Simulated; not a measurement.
System: C$_{2}$H$_{2}$Cl$_{2}$, charge 0, multiplicity 1. 
Coordinates optimised at B3LYP-D3(BJ)/def2-TZVP:
```xyz
6

C     -1.7321    -0.0381     0.2072
C     -0.4194    -0.0092     0.0502
Cl     0.5580    -1.4386     0.0439
Cl     0.4690     1.4611    -0.1668
H     -2.3035     0.8781     0.2047
H     -2.2465    -0.9781     0.3396
```
Charge 0, spin multiplicity 1.

Property: vertical triplet-singlet gap (E(triplet) - E(singlet); each state is the SCF solution reached for its spin; for the singlet the Hartree-Fock reference is unstable and T1 is 0.010), in kcal/mol. Correlated levels leave the core frozen unless marked. UHF or UKS for open shells. Spin-orbit coupling is left out. No relativistic terms. CBS(X,Y): correlation extrapolated as X^-3; Hartree-Fock from the larger set. The bracket is a focal-point correction in the basis named.

| level | program | vertical triplet-singlet gap (kcal/mol) |
|---|---|---|
| HF/aug-cc-pV(D+d)Z | unnamed code | 74.6 |
| HF/aug-cc-pV(Q+d)Z | unnamed code | 73.8 |

### Question
Predict the RI-MP2/CBS(aug-cc-pV(T+d)Z,aug-cc-pV(Q+d)Z)+[CCSD(T)-MP2]/aug-cc-pV(T+d)Z result.

### Answer
98.5 kcal/mol
